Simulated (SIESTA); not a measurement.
Band structure of YC2 (P1, 3 atoms in the cell).

```
YC2
1.0
   -1.83685     1.83685     3.09306
    1.83685    -1.83685     3.09306
    1.83685     1.83685    -3.09306
Y C
1 2
Direct
  0.98927   0.00852   0.00497
  0.61680   0.59278   0.99330
  0.39393   0.39870   0.00174
```

Level of theory: GGA PBEsol, numerical atomic orbitals DZP, PseudoDojo PBEsol standard norm-conserving potentials (rewritten from UPF to PSML) (SIESTA).

Settings: XC.functional = GGA; XC.authors = PBEsol; potentials = PseudoDojo PBEsol standard; PAO.BasisSize = DZP; PAO.EnergyShift = 0.01 Ry; MeshCutoff = 350 Ry; kgrid.MonkhorstPack = 7 7 9; OccupationFunction = FD; ElectronicTemperature = 1160.45 K; MaxSCFIterations = 150; SCF.Mixer.Method = Broyden; SCF.Mixer.Weight = 0.25; SCF.Mixer.History = 6; SCF.DM.Tolerance = 1.0E-05.

The starting cell comes from a database of computed structures (which also holds hypothetical and non-ambient phases and stackings), without a prior relaxation at this level. Its atoms were displaced at random from the sites of space group no. 139. Values carry the incompleteness of an atom-centred basis.

Levels in eV from the Fermi level, bands 7 to 12:
```
point      7      8      9     10     11    12
-----  -----  -----  -----  -----  -----  ----
Γ      -4.66  -3.11  -3.09  -0.57  -0.54  0.47
X      -5.02  -3.98  -3.65  -2.77   2.61  4.11
Y      -4.90  -4.81  -3.45  -0.75   2.94  3.57
S      -5.58  -4.54  -3.23   1.78   2.76  3.17
Z      -3.84  -3.81  -2.65  -0.83   3.49  3.85
S1     -5.58  -4.54  -3.23   1.78   2.76  3.17
N      -5.41  -4.74  -3.23   2.28   2.87  3.28
P      -4.73  -4.72  -2.55  -0.20  -0.18  4.60
Y1     -4.89  -4.80  -3.44  -0.78   2.88  3.49
```

Bands cross the Fermi level along this path, so the cell is metallic at this level.

Higher empty bands are left out: an atom-centred basis made for the valence describes them poorly.
